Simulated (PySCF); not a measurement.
Gas-phase reaction: 3 HSiNH2 → N2 + trisilylamine

Method: PySCF energies plus ideal-gas RRHO corrections (1 bar). † marks an energy on the PBE0/def2-TZVP geometry and frequencies; other levels use their own. MP2 and CCSD(T) freeze the core. 6-31G* has spherical d functions here. All species are closed-shell singlets. B3LYP is the form with VWN-RPA correlation. HSiNH2: computed as isolated molecules; such fragments, hydroxides, amides, oligomers or adducts are transient or little studied in the gas. MP2 isn't extrapolated to the basis-set limit; its ΔH°(298 K) is -471.2 kJ in def2-SVP and -452.7 kJ in def2-TZVPP. CCSD(T) isn't extrapolated to the basis-set limit. The harmonic model lacks anharmonicity and excited electronic states, which grow with temperature; levels with a mode under 35 cm⁻¹ are left out. Internal rotation in HSiNH2, trisilylamine is treated as a harmonic vibration of one conformer, which makes the entropy rough.

| level | ΔE electronic, kJ | ΔH°(298 K), kJ | ΔS°(298 K), J/K | ΔG°(1000 K), kJ |
|---|---|---|---|---|
| B3LYP/6-31G* | -347 | -379 | -176 | -212 |
| B3LYP/def2-TZVP† | -340 | -374 | -178 | -205 |
| CCSD(T)/def2-SVP† | -400 | -434 | -178 | -265 |
| HF/6-31G* | -448 | -482 | -187 | -303 |
| MP2/def2-TZVPP† | -418 | -453 | -178 | -283 |
| PBE/def2-TZVP† | -320 | -355 | -178 | -185 |
| r2SCAN/def2-TZVP† | -388 | -423 | -178 | -253 |
| ωB97X-V/def2-TZVP† | -409 | -444 | -178 | -275 |
ΔH° is lowest at HF/6-31G* and highest at PBE/def2-TZVP†. No reference value is set beside these.
